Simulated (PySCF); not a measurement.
Gas-phase reaction: 4 H + 3 GeO2 ⇌ Ge(OH)4 + 2 GeO

Energies from PySCF, thermal terms from the rigid-rotor harmonic-oscillator model, ideal gas at 1 bar. † marks an energy on the PBE0/def2-TZVP geometry and frequencies; other levels use their own. 6-31G* has spherical d functions here. Open shells (unrestricted): H (multiplicity 2); the rest are closed-shell singlets. Ge: all electrons, no relativistic terms. GeO2, Ge(OH)4: computed as isolated molecules; such fragments, hydroxides, amides, oligomers or adducts are transient or little studied in the gas.

```tsv
level	ΔH°(298 K), kJ
HF/6-31G*	-1635
HF/def2-TZVP†	[?]
PBE/def2-SVP	-1565
PBE0/def2-QZVP†	-1664
PBE0/def2-TZVP	-1644
r2SCAN/def2-TZVP†	[?]
LDA/def2-TZVP†	[?]
```

Problem. What belongs in the gaps?

Solution. 
- HF/def2-TZVP†, ΔH°(298 K), kJ: -1648
- r2SCAN/def2-TZVP†, ΔH°(298 K), kJ: -1616
- LDA/def2-TZVP†, ΔH°(298 K), kJ: -1705
